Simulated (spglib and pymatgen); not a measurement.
## Tb2GaNi2: a form to analyse

Input:

```cif
data_GaNi2Tb2
_chemical_formula_sum 'Tb2 Ga1 Ni2'
_space_group_name_H-M_alt 'P 1'
_space_group_IT_number 1
_cell_length_a 5.31959
_cell_length_b 5.31959
_cell_length_c 5.31959
_cell_angle_alpha 133.680
_cell_angle_beta 120.040
_cell_angle_gamma 78.975
loop_
_space_group_symop_operation_xyz
  'x, y, z'
loop_
_atom_site_label
_atom_site_type_symbol
_atom_site_fract_x
_atom_site_fract_y
_atom_site_fract_z
_atom_site_occupancy
Tb1 Tb 0.29861 0.79861 0.50000 1
Tb2 Tb 0.70139 0.20139 0.50000 1
Ga1 Ga 0.00000 0.00000 0.00000 1
Ni1 Ni 0.73349 0.50000 0.23349 1
Ni2 Ni 0.26651 0.50000 0.76651 1
```

Task: What is the symmetry of this crystal? Give space group, standard cell and sites.

Result: Orthorhombic, point group mmm, Pearson symbol oI10; the primitive cell holds 5 atoms. Sites, in one of the equivalent choices of origin:

Space group Immm (No. 71); a = 4.184 Å, b = 5.316 Å, c = 8.211 Å, α = β = γ = 90.00°

```
atom  site  symmetry       x       y       z
----  ----  --------  ------  ------  ------
Tb      4j       mm2  0.0000  0.5000  0.2014
Ga      2a       mmm  0.0000  0.0000  0.0000
Ni      4h       m2m  0.0000  0.2335  0.5000
```

The structure is the DFT-relaxed one (GGA, GGA+U or r2SCAN) of Materials Project entry mp-1207034. (spglib and pymatgen; tolerance 0.01 Å.)
